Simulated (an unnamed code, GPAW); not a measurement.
An unnamed-code input for a self-consistent single point of YCoC2 (P1, 4 atoms in the cell) (DFT, LDA (PW92), plane waves, PAW files made with PBE):

Input for the unnamed code:
```yaml
# YCoC2
crystal:
  lattice:
    - [3.503265, 0.000000, 0.000000]
    - [0.000000, 2.194073, 2.922316]
    - [0.000000, -2.194073, 2.922316]
  atoms:
    - { symbol: Y, position: [0.007286, 0.995339, 0.995744] }
    - { symbol: Co, position: [0.494758, 0.618523, 0.605506] }
    - { symbol: C, position: [0.498643, 0.449456, 0.155695] }
    - { symbol: C, position: [0.499313, 0.156672, 0.463045] }
basis:
  ecutwfc: 420.0
kpoints:
  mp_grid: { grid: [6, 6, 6] }
hamiltonian:
  xc: lda
  pseudopotentials: { paw: { folder: ./paw }, kind: paw }
scf:
  occupations: { method: fermi_dirac, width: 0.136 }
output:
  forces: true
  eigenvalues: true
  stress: true
```

Q: Give the GPAW input for the same structure, mesh, smearing and functional.

A: One input that does it (others would too):

```python
from ase import Atoms
from ase.units import GPa
from gpaw import GPAW, PW, FermiDirac

atoms = Atoms(['Y', 'Co', 'C', 'C'],
              cell=[[3.503265, 0.000000, 0.000000],
                    [0.000000, 2.194073, 2.922316],
                    [0.000000, -2.194073, 2.922316]],
              positions=[[0.025525, -0.000889, 5.818574],
                         [1.733268, 0.028560, 3.577000],
                         [1.746879, 0.644533, 1.768442],
                         [1.749226, -0.672205, 1.811009]],
              pbc=True)

calc = GPAW(mode=PW(950),
            xc='LDA',
            kpts={'size': (6, 6, 6), 'gamma': True},
            occupations=FermiDirac(0.136),
            nbands=-8,
            convergence={'density': 1e-05, 'energy': 1e-05},
            symmetry={'symmorphic': False, 'tolerance': 0.0005},
            maxiter=100)

atoms.calc = calc

energy = atoms.get_potential_energy()
print('Energy (eV):', round(energy, 6))
forces = atoms.get_forces()
print('Forces (eV/Ang):')
print(forces.round(5))
stress = atoms.get_stress()
print('Stress (GPa, Voigt):', (stress / GPa).round(4))
```

Basis, cutoffs, solver keys and any potentials are the target program's own. This input uses DFT LDA (Perdew-Wang 92), plane waves, GPAW PAW datasets LDA (gpaw-data 1.0.1). LDA parametrisations can differ slightly between programs.

The starting cell comes from a database of computed structures (which also holds hypothetical and non-ambient phases and stackings), without a prior relaxation at this level. Its atoms were displaced at random from the sites of space group no. 38. For this run, on top of that: lattice scaled by 0.98.
